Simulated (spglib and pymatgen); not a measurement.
Space group C2/c (No. 15); a = 9.504 Å, b = 7.574 Å, c = 5.074 Å, α = 90.00°, β = 121.18°, γ = 90.00°

```csv
atom,site,symmetry,x,y,z
Ba,4e,2,0.0000,0.3130,0.2500
Zn,8f,1,0.3333,0.4041,0.0852
```

**Question.** List the spots of the zero-order Laue zone for the beam along [110].

**Answer.** one of each Friedel pair, out to 0.68 1/Å (kinematic intensities, thin crystal, no double diffraction; above 0.5 % of the strongest):

```tsv
hkl	g (1/Å)	d (Å)	I (%)
1 -1 -1	0.237	4.215	21
1 -1 1	0.339	2.950	100
2 -2 -1	0.353	2.833	88
2 -2 0	0.361	2.771	49
002	0.461	2.171	11
2 -2 -2	0.474	2.108	4.4
2 -2 1	0.492	2.033	2.3
3 -3 -1	0.508	1.969	0.7
3 -3 0	0.541	1.847	41
1 -1 2	0.551	1.815	45
3 -3 -2	0.574	1.743	17
1 -1 -3	0.650	1.539	30
2 -2 -3	0.657	1.522	31
3 -3 1	0.659	1.518	0.5
4 -4 -1	0.676	1.480	56
2 -2 2	0.678	1.475	15
```

The structure is the DFT-relaxed one (GGA, GGA+U or r2SCAN) of Materials Project entry mp-30435. Worked out with spglib and pymatgen to 0.01 Å.
